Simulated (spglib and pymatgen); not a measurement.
```
CELL_PARAMETERS angstrom
      6.04413    -3.13887     0.00000
      6.04413     3.13887     0.00000
     -2.47848     0.00000    11.95341
ATOMIC_POSITIONS crystal
  Rb 0.10661 0.89339 0.25000
  Rb 0.89339 0.10661 0.75000
  Nb 0.50000 0.00000 0.00000
  Nb 0.00000 0.50000 0.50000
  Cl 0.52514 0.31592 0.10550
  Cl 0.47486 0.68408 0.89450
  Cl 0.68408 0.47486 0.39450
  Cl 0.31592 0.52514 0.60550
  Cl 0.62869 0.79953 0.16473
  Cl 0.37131 0.20047 0.83527
  Cl 0.20047 0.37131 0.33527
  Cl 0.79953 0.62869 0.66473
  Cl 0.20577 0.09151 0.53658
  Cl 0.79423 0.90849 0.46342
  Cl 0.90849 0.79423 0.96342
  Cl 0.09151 0.20577 0.03658
```

### Question
Compute the reciprocal basis b1, b2, b3 (a_i·b_j = 2π δ_ij).

### Answer
rows in 1/Å:
```
 0.5198  -1.0009   0.1078
 0.5198   1.0009   0.1078
 0.0000   0.0000   0.5256
```

Zone volume 0.5469 Å⁻³.

### Question
Reduce the Γ-centred 8×8×4 Monkhorst–Pack mesh by symmetry and time reversal: how many points are left?

### Answer
78 of 256.

The structure is the DFT-relaxed one (GGA, GGA+U or r2SCAN) of Materials Project entry mp-1209219. Analysis: spglib and pymatgen, 0.01 Å.
